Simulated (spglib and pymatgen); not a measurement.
# BaYbFe$_{4}$O$_{7}$ structure problem

Space group C2 (No. 5); a = 8.813 Å, b = 9.283 Å, c = 6.351 Å, α = γ = 90.00°, β = 133.46°

```csv
atom,site,symmetry,x,y,z
Ba,2b,2,0.5000,0.2490,0.5000
Yb,2a,2,0.0000,0.9943,0.0000
Fe,4c,1,0.2354,0.6174,0.2149
Fe,4c,1,0.0231,0.3768,0.2717
O,4c,1,0.2871,0.4684,0.4963
O,4c,1,0.3035,0.0110,0.0909
O,2a,2,0.0000,0.2579,0.0000
O,2a,2,0.0000,0.7517,0.0000
O,2b,2,0.5000,0.7539,0.5000
```

Problem. Which lines does a powder of this crystal give with neutron radiation (λ = 1.5401 Å)?

Solution. Simulated powder pattern, neutron, λ = 1.5401 Å (kinematic, ideal powder, no thermal factors, coherent scattering alone; the 30 strongest lines at most, above 1 %, up to 2θ = 90°):

| 2θ (°) | I/Imax (%) | hkl |
|---|---|---|
| 16.81 | 18 | (110) |
| 16.91 | 22 | (-1 1 1) |
| 32.10 | 27 | (130) |
| 32.15 | 28 | (-1 3 1) |
| 32.36 | 48 | (-1 1 2) |
| 33.32 | 49 | (-3 1 1) |
| 33.47 | 14 | (-3 1 2) |
| 34.00 | 72 | (220) |
| 34.20 | 73 | (-2 2 2) |
| 42.73 | 15 | (-1 3 2) |
| 43.49 | 18 | (-3 3 1)+(310) |
| 51.21 | 15 | (-1 5 1) |
| 51.61 | 16 | (-1 1 3) |
| 52.02 | 17 | (330) |
| 53.72 | 16 | (-5 1 2) |
| 56.18 | 95 | (042) |
| 57.56 | 40 | (400) |
| 57.62 | 100 | (-4 4 2) |
| 58.09 | 45 | (-4 0 4) |
| 66.82 | 17 | (331) |
| 67.13 | 18 | (260) |
| 67.25 | 22 | (-2 6 2) |
| 67.38 | 15 | (222) |
| 68.58 | 16 | (-5 3 4) |
| 70.34 | 20 | (-6 2 4) |
| 80.01 | 18 | (351)+(-3 7 2) |
| 83.16 | 27 | (080) |
| 83.36 | 16 | (-7 3 3) |
| 83.84 | 25 | (004)+(-7 1 5) |
| 88.70 | 22 | (-8 0 4) |

The structure is the DFT-relaxed one (GGA, GGA+U or r2SCAN) of Materials Project entry mp-1104197. Worked out with spglib and pymatgen to 0.01 Å.
